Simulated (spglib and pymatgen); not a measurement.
```cif
data_B4Co11Sm3
_chemical_formula_sum 'Sm3 Co11 B4'
_space_group_name_H-M_alt 'P6/mmm'
_space_group_IT_number 191
_space_group_name_Hall '-P 6 2'
_cell_length_a 5.05920
_cell_length_b 5.05920
_cell_length_c 9.69150
_cell_angle_alpha 90.000
_cell_angle_beta 90.000
_cell_angle_gamma 120.000
loop_
_atom_site_label
_atom_site_type_symbol
_atom_site_symmetry_multiplicity
_atom_site_Wyckoff_symbol
_atom_site_fract_x
_atom_site_fract_y
_atom_site_fract_z
_atom_site_occupancy
Sm1 Sm 1 a 0.00000 0.00000 0.00000 1
Sm2 Sm 2 e 0.00000 0.00000 0.34046 1
Co1 Co 2 c 0.33333 0.66667 0.00000 1
Co2 Co 3 g 0.50000 0.50000 0.50000 1
Co3 Co 6 i 0.50000 0.50000 0.20259 1
B1 B 4 h 0.33333 0.66667 0.34980 1
```

Q: Decompose the zone-centre vibrations into irreducible representations and say which are IR or Raman active.

A: Point group 6/mmm, 18 atoms in the primitive cell, 54 modes. Γ = 3A1g + 3B1g + B2g + 4E1g + 3E2g + 6A2u + 2B1u + 3B2u + 8E1u + 3E2u. Acoustic: A2u + E1u. IR active: 5A2u + 7E1u. Raman active: 3A1g + 4E1g + 3E2g. Silent: 3B1g + B2g + 2B1u + 3B2u + 3E2u. (Labels as in phonopy's character tables, standard setting.)

Structure: Materials Project mp-1189913, relaxed with DFT. Analysis: spglib and pymatgen, 0.01 Å.
